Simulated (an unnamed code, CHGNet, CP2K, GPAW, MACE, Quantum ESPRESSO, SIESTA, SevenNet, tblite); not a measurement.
# SIESTA on Ge(100) slab, H on the bottom face, dimerised (64 atoms): settings against a plane-wave reference, part 2 of 2

Aim: run Ge(100) slab, H on the bottom face, dimerised (64 atoms) in SIESTA and see how near its forces come to a plane-wave reference.

Program: SIESTA 5.4.2; the method stands at each step. Banners, paths, timers and routine set-up lines are dropped from the logs unmarked, and long logs keep their key lines alone; longer cuts are marked. The potentials were converted by us to PSML.

So far. Step 2 (PBE, DZP, shift 0.01 Ry, mesh 300 Ry): Forces lie 19 % from the reference's. Step 3 (PBE, SZ, shift 0.01 Ry, mesh 300 Ry): Against the first run (19 %), the force difference from the reference is 106 %, with 448 basis functions against 944: the smaller basis costs accuracy.

### 4. PBE, DZ, shift 0.01 Ry, mesh 300 Ry

Method: Kohn-Sham DFT, PBE, PseudoDojo 0.4.1 norm-conserving pseudopotentials (converted to PSML), numerical atomic orbitals (DZ), diagonalisation.

The input, input.fdf:

```
SystemLabel cell
NumberOfAtoms 64
NumberOfSpecies 2
%block ChemicalSpeciesLabel
  1 32 Ge
  2 1 H
%endblock ChemicalSpeciesLabel
LatticeConstant 1.0 Ang
%block LatticeVectors
  16.00324 0.00000 0.00000
  0.00000 8.00162 0.00000
  0.00000 0.00000 17.95585
%endblock LatticeVectors
PAO.BasisSize DZ
PAO.EnergyShift 0.01 Ry
XC.Functional GGA
XC.Authors PBE
MeshCutoff 300 Ry
%block kgrid_Monkhorst_Pack
  1 0 0 0.0
  0 1 0 0.0
  0 0 1 0.0
%endblock kgrid_Monkhorst_Pack
SolutionMethod diagon
OccupationFunction FD
ElectronicTemperature 580 K
SCF.Mixer.Method Pulay
SCF.Mixer.Weight 0.05
SCF.Mixer.History 8
SCF.Mix Hamiltonian
MaxSCFIterations 300
SCF.DM.Tolerance 1e-04
SCF.H.Tolerance 1.0e-3 eV
WriteForces T
Write.HirshfeldPop T
Write.VoronoiPop T
Write.DM F
Write.H F
XML.Write F
AtomicCoordinatesFormat Fractional
%block AtomicCoordinatesAndAtomicSpecies
[... 64 atom lines left out: the same atoms as in the first run ...]
%endblock AtomicCoordinatesAndAtomicSpecies
```

Launch:

```console
OMP_NUM_THREADS=1 siesta < input.fdf > output.txt
```

Log:

```text
Version         : 5.4.2
reinit: System Name:
reinit: System Label: cell
initatom: Reading input for the pseudopotentials and atomic orbitals ----------
Species number:   1 Atomic number:   32 Label: Ge
Species number:   2 Atomic number:    1 Label: H
Ground state valence configuration (from tables):   4s02  4p02  4d00  4f00
Ground state valence configuration (from tables):   1s01  2p00  3d00  4f00
---- Processing specs for species: Ge
GGA--PBE XC_GGA_X_PBE--XC_GGA_C_PBE pb
Semicore shell(s) with 10 electrons included in the valence for Ge
---- Processing specs for species: H
GGA--PBE XC_GGA_X_PBE--XC_GGA_C_PBE pb
Semicore shell(s): 3d
Ge pseudopotential only contains V_ls up to l=2 -- lmxkb reset.
Using PAO.SplitTailNorm
%block ChemicalSpeciesLabel
[... lines left out ...]
Total number of electrons:   688.000000
[... lines left out ...]
stepf: Fermi-Dirac step function
        iscf     Eharris(eV)        E_KS(eV)     FreeEng(eV)     dDmax    Ef(eV) dHmax(eV)
[... lines left out ...]
SCF Convergence by DM+H criterion
[... lines left out ...]
SCF cycle converged after 20 iterations
[... lines left out ...]
   Max    3.386736
[... lines left out ...]
   Max    3.386736    constrained
Stress tensor Voigt[x,y,z,yz,xz,xy] (kbar):      -32.25      -55.74      -12.81       -1.22        0.89       -2.64
[... lines left out ...]
siesta: Exc     =    -28738.721290
siesta: Eharris =   -116814.354933
siesta: Etot    =   -116814.354933
siesta: FreeEng =   -116814.549150
siesta: Final energy (eV):
siesta:  Band Struct. =  -15327.539604
siesta:       Kinetic =   88462.589600
siesta:       Hartree =  177211.020080
siesta:         Exch. =  -27226.973739
siesta:         Corr. =   -1511.747551
siesta:   Exch.-corr. =  -28738.721290
siesta:  Ion-electron = -438906.930675
siesta:       Ion-ion =   85157.687351
siesta:         Total = -116814.354933
siesta:         Fermi =      -4.194769
siesta: Stress tensor (static) (eV/Ang**3):
siesta:    -0.020129   -0.001650    0.000553
siesta:    -0.001650   -0.034789   -0.000760
siesta:     0.000553   -0.000760   -0.007992
siesta: Cell volume =       2299.279726 Ang**3
siesta: Pressure (static):
siesta:                Solid            Molecule  Units
siesta:           0.00022839          0.00014023  Ry/Bohr**3
siesta:           0.02097017          0.01287537  eV/Ang**3
siesta:          33.59791556         20.62862193  kBar
    Orbital volume contribution        =          28.126937 eV
    (Free)E + p_basis*V_orbitals       =     -116786.422213 eV
    (Free)Eharris+ p_basis*V_orbitals  =     -116786.422213 eV
siesta: Electric dipole (a.u.)  =    0.000000   -0.000000   -1.128480
siesta: Electric dipole (Debye) =    0.000000   -0.000000   -2.868309
Hirshfeld Atomic Populations:
Atom #   charge [q] valence [e]  Species
     1     0.125439   13.874561  Ge
     2     0.000705   13.999295  Ge
     3    -0.019255   14.019255  Ge
[...]
49    -0.067823    1.067823  H
    50    -0.065354    1.065354  H
    51    -0.070235    1.070235  H
[...]
--------------------
 Total     0.000008
Voronoi Atomic Populations:
Atom #   charge [q] valence [e]  Species
[...]
47    -0.012652   14.012652  Ge
    48    -0.005742   14.005742  Ge
[...]
63    -0.060582    1.060582  H
    64    -0.051242    1.051242  H
--------------------
 Total     0.000008
```

Numbers from this run, and their distance from the reference:

| Item | Value |
| --- | --- |
| r.m.s. force component | 0.6923 eV/Å |
| r.m.s. difference of force components | 125.7 meV/Å |
| longest difference of force vectors | 505.4 meV/Å |
| force difference over r.m.s. force | 20.45 % |
| slope of forces against the reference's | 1.113 |
| correlation of force components | 0.9885 |

This is a coarse setting, run to see what it loses.

Against the first run (19 %), the force difference from the reference is 20 %, with 656 basis functions against 944.

### 5. PBE, TZP, shift 0.01 Ry, mesh 300 Ry

Method: Kohn-Sham DFT, PBE, PseudoDojo 0.4.1 norm-conserving pseudopotentials (converted to PSML), numerical atomic orbitals (TZP), diagonalisation.

input.fdf, as its differences from that of step 4:

```diff
@@ -13,3 +13,3 @@
 %endblock LatticeVectors
-PAO.BasisSize DZ
+PAO.BasisSize TZP
 PAO.EnergyShift 0.01 Ry
```

Log:

```text
Version         : 5.4.2
reinit: System Name:
reinit: System Label: cell
initatom: Reading input for the pseudopotentials and atomic orbitals ----------
Species number:   1 Atomic number:   32 Label: Ge
Species number:   2 Atomic number:    1 Label: H
Ground state valence configuration (from tables):   4s02  4p02  4d00  4f00
[... lines left out ...]
SCF Convergence by DM+H criterion
[... lines left out ...]
SCF cycle converged after 20 iterations
[... lines left out ...]
   Max    3.370910
[... lines left out ...]
   Max    3.370910    constrained
Stress tensor Voigt[x,y,z,yz,xz,xy] (kbar):      -35.14      -56.23      -16.77       -1.25        0.81       -2.67
[... lines left out ...]
siesta: FreeEng =   -116839.824654
[... lines left out ...]
siesta:         Fermi =      -4.250118
[... lines left out ...]
siesta:          36.04745745         22.29320388  kBar
    Orbital volume contribution        =          53.079838 eV
    (Free)E + p_basis*V_orbitals       =     -116786.744816 eV
    (Free)Eharris+ p_basis*V_orbitals  =     -116786.744818 eV
siesta: Electric dipole (a.u.)  =    0.000000   -0.000000   -0.529792
siesta: Electric dipole (Debye) =    0.000000   -0.000000   -1.346597
Hirshfeld Atomic Populations:
Atom #   charge [q] valence [e]  Species
     1     0.126664   13.873336  Ge
     2    -0.000100   14.000100  Ge
     3    -0.015779   14.015779  Ge
[...]
49    -0.069680    1.069680  H
    50    -0.067012    1.067012  H
    51    -0.072010    1.072010  H
[...]
--------------------
 Total     0.000053
Voronoi Atomic Populations:
Atom #   charge [q] valence [e]  Species
[...]
47    -0.019402   14.019402  Ge
    48    -0.005692   14.005692  Ge
[...]
63    -0.077306    1.077306  H
    64    -0.067874    1.067874  H
--------------------
 Total     0.000054
```

Compared with the plane-wave run:

- r.m.s. force component: 0.6713 eV/Å
- r.m.s. difference of force components: 104.5 meV/Å
- longest difference of force vectors: 419.2 meV/Å
- force difference over r.m.s. force: 17 %
- slope of forces against the reference's: 1.081
- correlation of force components: 0.9906

Against the first run (19 %), the force difference from the reference is 17 %, with 1152 basis functions against 944.

### 6. Another try, on a changed input

input.fdf, as its differences from that of step 5:

```diff
@@ -13,3 +13,3 @@
 %endblock LatticeVectors
-PAO.BasisSize TZP
+PAO.BasisSize DZP
 PAO.EnergyShift 0.01 Ry
@@ -17,3 +17,3 @@
 XC.Authors PBE
-MeshCutoff 300 Ry
+MeshCutoff 300
 %block kgrid_Monkhorst_Pack
@@ -30,3 +30,3 @@
 SCF.Mix Hamiltonian
-MaxSCFIterations 300
+MaxSCFIterations 60
 SCF.DM.Tolerance 1e-04
```

Log:

```text
Version         : 5.4.2
reinit: System Name:
reinit: System Label: cell
initatom: Reading input for the pseudopotentials and atomic orbitals ----------
Species number:   1 Atomic number:   32 Label: Ge
Species number:   2 Atomic number:    1 Label: H
Ground state valence configuration (from tables):   4s02  4p02  4d00  4f00
Ground state valence configuration (from tables):   1s01  2p00  3d00  4f00
---- Processing specs for species: Ge
GGA--PBE XC_GGA_X_PBE--XC_GGA_C_PBE pb
Semicore shell(s) with 10 electrons included in the valence for Ge
---- Processing specs for species: H
GGA--PBE XC_GGA_X_PBE--XC_GGA_C_PBE pb
Semicore shell(s): 3d
Fallback to non-perturbative polarization scheme for Ge
Please see the manual if this is not desired in principle
Ge pseudopotential only contains V_ls up to l=2 -- lmxkb reset.
H pseudopotential only contains V_ls up to l=1 -- lmxkb reset.
Using PAO.SplitTailNorm
%block ChemicalSpeciesLabel
    1   32 Ge                      # Species index, atomic number, species label
    2    1 H                       # Species index, atomic number, species label
%endblock ChemicalSpeciesLabel
%block PAO.Basis                 # Define Basis set
Ge                    4                    # Species label, number of l-shells
 n=4   0   2                         # n, l, Nzeta
   5.264      3.748
   1.000      1.000
 n=4   1   2                         # n, l, Nzeta
   6.996      5.083
   1.000      1.000
 n=3   2   1                         # n, l, Nzeta
   2.782
   1.000
 n=4   2   1                         # n, l, Nzeta
   6.996
   1.000
H                     1                    # Species label, number of l-shells
 n=1   0   2 P   1                   # n, l, Nzeta, Polarization, NzetaPol
   5.233      3.529
   1.000      1.000
%endblock PAO.Basis
coor:   Atomic-coordinates input format  =     Fractional
siesta: System type = slab
initatomlists: Number of atoms, orbitals, and projectors:     64   944   944
siesta: ******************** Simulation parameters ****************************
Note: The following floating-point exceptions are signalling: IEEE_INVALID_FLAG IEEE_OVERFLOW_FLAG
STOP Stopping Program
*************************************************************
ERROR
FDF module: fdf_physical:  no unit specified for MeshCutoff
     File: fdf.F90
     Line:  2144
*************************************************************
```

The program stopped at the start. The fault in the input: a unit left out (MeshCutoff 300 Ry written as MeshCutoff 300).

### 7. The ladder

Differences are against the plane-wave reference, forces as r.m.s. over components; share is that over the reference's r.m.s. force, slope the least-squares factor from reference forces to these. Total energies of different programs have different zeros and aren't compared.

```
                                                run  Δ force, r.m.s. (meV/Å)  share (%)  slope
                                          reference                        -          -      -
        SIESTA PBE, DZP, shift 0.01 Ry, mesh 300 Ry                      115       18.7  1.079
SIESTA PBE, SZ, shift 0.01 Ry, mesh 300 Ry (coarse)                      653        106  1.510
SIESTA PBE, DZ, shift 0.01 Ry, mesh 300 Ry (coarse)                      126       20.4  1.113
        SIESTA PBE, TZP, shift 0.01 Ry, mesh 300 Ry                      105       17.0  1.081
```

Rows marked coarse were listed beforehand as settings not expected to be converged; some can still land near the reference.

Mean charges by element (e), by run and scheme:

```csv
run,scheme,Ge,H
reference,Löwdin,+0.05,-0.04
"SIESTA PBE, DZP, shift 0.01 Ry, mesh 300 Ry",Hirshfeld,+0.02,-0.07
"SIESTA PBE, TZP, shift 0.01 Ry, mesh 300 Ry",Hirshfeld,+0.02,-0.07
```

The reference's Löwdin charges lack the electrons that the projection spills, 0.026 e an atom on average.

Further runs of this program without a result: SIESTA PBE, DZP, shift 0.002 Ry, mesh 300 Ry (cut off at its time limit).

### 8. What came out

- nearest in forces: SIESTA PBE, TZP, shift 0.01 Ry, mesh 300 Ry, 17 %

What this shows: The PBE runs in local orbitals, coarse settings apart, differ by 17 % (SIESTA PBE, TZP, shift 0.01 Ry, mesh 300 Ry) to 19 % (SIESTA PBE, DZP, shift 0.01 Ry, mesh 300 Ry); basis, grid and potentials can all enter. Runs with settings chosen to be coarse differ by 20 % (SIESTA PBE, DZ, shift 0.01 Ry, mesh 300 Ry) to 106 % (SIESTA PBE, SZ, shift 0.01 Ry, mesh 300 Ry), their programs' other errors included. SIESTA PBE, DZ, shift 0.01 Ry, mesh 300 Ry stiffens the forces by a factor of 1.11 while following their directions (correlation 0.988). The mean charges agree among these rows within 0.03 e. The runs have no spin polarisation, so any moments at edges, vacancies or dangling bonds can't form. The electronic-structure runs sample only Γ, in a cell whose shortest periodic width is 8 Å, which is coarse for a cell with partly filled levels.

[Also dropped from logs without a mark: logging warnings of Python, and SIESTA's first energy breakdown and zero terms.]

[Logs are printed without paths, hosts, clocks, repeated set-up lines and the standing remarks that a program may print on its own settings, such as how far it seeks lower states.]

[Hosts, paths, dates, database ids (printed as entryN), source tags and the programs' standing remarks are cut or masked in the printed files.]

[This study's Quantum ESPRESSO runs used version 7.5.]
